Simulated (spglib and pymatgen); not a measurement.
```yaml
crystal:
  lattice:
    - [-3.90050, 3.90050, 6.81892]
    - [3.90050, -3.90050, 6.81892]
    - [3.90050, 3.90050, -6.81892]
  atoms:
    - { symbol: Dy, position: [0.00000, 0.00000, 0.00000] }
    - { symbol: Dy, position: [0.50000, 0.50000, 0.00000] }
    - { symbol: Dy, position: [0.79090, 0.29090, 0.81058] }
    - { symbol: Dy, position: [0.20910, 0.70910, 0.18942] }
    - { symbol: Dy, position: [0.29090, 0.48032, 0.50000] }
    - { symbol: Dy, position: [0.70910, 0.51968, 0.50000] }
    - { symbol: Dy, position: [0.48032, 0.98032, 0.18942] }
    - { symbol: Dy, position: [0.51968, 0.01968, 0.81058] }
    - { symbol: Dy, position: [0.98032, 0.79090, 0.50000] }
    - { symbol: Dy, position: [0.01968, 0.20910, 0.50000] }
    - { symbol: Bi, position: [0.25000, 0.25000, 0.00000] }
    - { symbol: Bi, position: [0.75000, 0.75000, 0.00000] }
    - { symbol: Pt, position: [0.13970, 0.63970, 0.77940] }
    - { symbol: Pt, position: [0.86030, 0.36030, 0.22060] }
    - { symbol: Pt, position: [0.63970, 0.86030, 0.50000] }
    - { symbol: Pt, position: [0.36030, 0.13970, 0.50000] }
```

Q: Give the reciprocal lattice vectors (with 2π) and the volume of the Brillouin zone.

A: rows in 1/Å:
```
0.0000  0.8054  0.4607
0.8054  0.0000  0.4607
0.8054  0.8054  0.0000
```

Zone volume 0.5978 Å⁻³.

Q: How many irreducible k-points remain of a Γ-centred 6×6×6 mesh, with time reversal?

A: 30 of 216.

Q: Which high-symmetry points and path would a band plot use?

A: Several could match; the one computed here: the path of Hinuma et al. (seekpath, lattice type tI2): Γ–X, X–P, P–N, N–Γ, Γ–M, M–S, S_0–Γ, X–R, G–M.

```json
[
 {"point": "Γ", "k1": "0.0000", "k2": "0.0000", "k3": "0.0000"},
 {"point": "X", "k1": "0.0000", "k2": "0.0000", "k3": "0.5000"},
 {"point": "P", "k1": "0.2500", "k2": "0.2500", "k3": "0.2500"},
 {"point": "N", "k1": "0.0000", "k2": "0.5000", "k3": "0.0000"},
 {"point": "M", "k1": "0.5000", "k2": "0.5000", "k3": "-0.5000"},
 {"point": "S", "k1": "0.3318", "k2": "0.6682", "k3": "-0.3318"},
 {"point": "S_0", "k1": "-0.3318", "k2": "0.3318", "k3": "0.3318"},
 {"point": "R", "k1": "-0.1636", "k2": "0.1636", "k3": "0.5000"},
 {"point": "G", "k1": "0.5000", "k2": "0.5000", "k3": "-0.1636"}
]
```

The structure is the DFT-relaxed one (GGA, GGA+U or r2SCAN) of Materials Project entry mp-1212863. Worked out with spglib and pymatgen to 0.01 Å.
